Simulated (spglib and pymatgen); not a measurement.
# Hf₉CoRe₄: a form to analyse

A powder of Hf9CoRe4 is hexagonal.

Simulated powder pattern, Co Kα, λ = 1.79026 Å (kinematic, ideal powder, no thermal factors, no anomalous dispersion; the 18 strongest lines at most, above 1 %, up to 2θ = 90°):

```csv
2θ (°),I/Imax (%)
13.86,20
37.24,13
37.41,15
39.63,26
42.45,17
44.31,75
45.01,100
46.93,47
49.42,21
49.96,14
53.19,4.7
55.85,4.1
58.21,3.9
75.76,27
77.66,18
78.62,4.6
79.47,23
79.60,29
```

### Question
What lattice and cell parameters give these lines?

### Answer
Centring P, a = 8.566 Å, b = 8.566 Å, c = 8.478 Å, α = 90.00°, β = 90.00°, γ = 120.00°. Lines: 13.86° (1 0 -1 0), 37.24° (2 1 -3 0), 37.41° (2 0 -2 2), 39.63° (1 0 -1 3), 42.45° (3 0 -3 0), 44.31° (3 0 -3 1), 45.01° (2 1 -3 2), 46.93° (2 0 -2 3), 49.42° (2 2 -4 0), 49.96° (0004), 53.19° (3 1 -4 1), 55.85° (2 2 -4 2), 58.21° (2 0 -2 4), 75.76° (3 2 -5 3), 77.66° (3 3 -6 0), 78.62° (0006), 79.47° (5 0 -5 2), 79.60° (3 0 -3 5). The structure behind the pattern has space group P6₃/mmc (No. 194); the lines alone need not fix it.

Structure: Materials Project mp-1193334, relaxed with DFT. (spglib and pymatgen; tolerance 0.01 Å.)
